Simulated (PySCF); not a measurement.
Gas-phase reaction: ZrCl2(OH)2 + HCl + HO2 ⇌ ZrCl3OH + 3 OH

Energies from PySCF, thermal terms from the rigid-rotor harmonic-oscillator model, ideal gas at 1 bar. † marks an energy on the PBE0/def2-TZVP geometry and frequencies. MP2 freezes the core. Open shells (unrestricted): HO2 (multiplicity 2), OH (multiplicity 2); the rest are closed-shell singlets. Spin-orbit splitting is ignored; it lowers the true energy and changes the entropy of OH. B3LYP is the form with VWN-RPA correlation. Zr: scalar-relativistic def2 core potential, no spin-orbit coupling. ZrCl2(OH)2, ZrCl3OH: computed as isolated molecules; such fragments, hydroxides, amides, oligomers or adducts are transient or little studied in the gas. MP2 isn't extrapolated to the basis-set limit.

B3LYP/def2-TZVP† gives ΔH°(298 K) = 319 kJ.

### Question
What do MP2/def2-SVP†, PBE/def2-TZVP†, MP2/def2-TZVPP† give?

### Answer
MP2/def2-SVP†: 326 kJ; PBE/def2-TZVP†: 380 kJ; MP2/def2-TZVPP†: 330 kJ. For scale, ΔH°(298 K) is 319 kJ at this level, 332 kJ at ωB97M-V/def2-TZVP†, and runs from 60 to 572 kJ over the 18 levels computed.
